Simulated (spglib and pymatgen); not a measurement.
# Na₆MnCl₈: one structure

Space group Fm-3m (No. 225); a = 11.125 Å, b = 11.125 Å, c = 11.125 Å, α = 90.00°, β = 90.00°, γ = 90.00°

```csv
atom,site,symmetry,x,y,z
Na,24d,m.mm,0.0000,0.2500,0.2500
Mn,4a,m-3m,0.0000,0.0000,0.0000
Cl,8c,-43m,0.2500,0.2500,0.2500
Cl,24e,4m.m,0.0000,0.0000,0.2297
```

Problem. Compute the powder pattern for Fe Kα radiation (λ = 1.93735 Å).

Solution. Simulated powder pattern, Fe Kα, λ = 1.93735 Å (kinematic, ideal powder, no thermal factors, no anomalous dispersion; the 30 strongest lines at most, above 1 %, up to 2θ = 90°):

```json
[
 {"2θ (°)": "17.35", "I/Imax (%)": "36", "hkl": "(111)"},
 {"2θ (°)": "33.57", "I/Imax (%)": "6.6", "hkl": "(311)"},
 {"2θ (°)": "35.11", "I/Imax (%)": "6.0", "hkl": "(222)"},
 {"2θ (°)": "40.77", "I/Imax (%)": "100", "hkl": "(400)"},
 {"2θ (°)": "53.80", "I/Imax (%)": "10", "hkl": "(511)+(333)"},
 {"2θ (°)": "59.02", "I/Imax (%)": "61", "hkl": "(440)"},
 {"2θ (°)": "62.01", "I/Imax (%)": "6.3", "hkl": "(531)"},
 {"2θ (°)": "74.21", "I/Imax (%)": "19", "hkl": "(444)"},
 {"2θ (°)": "76.90", "I/Imax (%)": "5.6", "hkl": "(551)+(711)"},
 {"2θ (°)": "83.95", "I/Imax (%)": "2.7", "hkl": "(553)+(731)"},
 {"2θ (°)": "88.31", "I/Imax (%)": "9.0", "hkl": "(800)"}
]
```

Structure: Materials Project mp-27125, relaxed with DFT. Worked out with spglib and pymatgen to 0.01 Å.
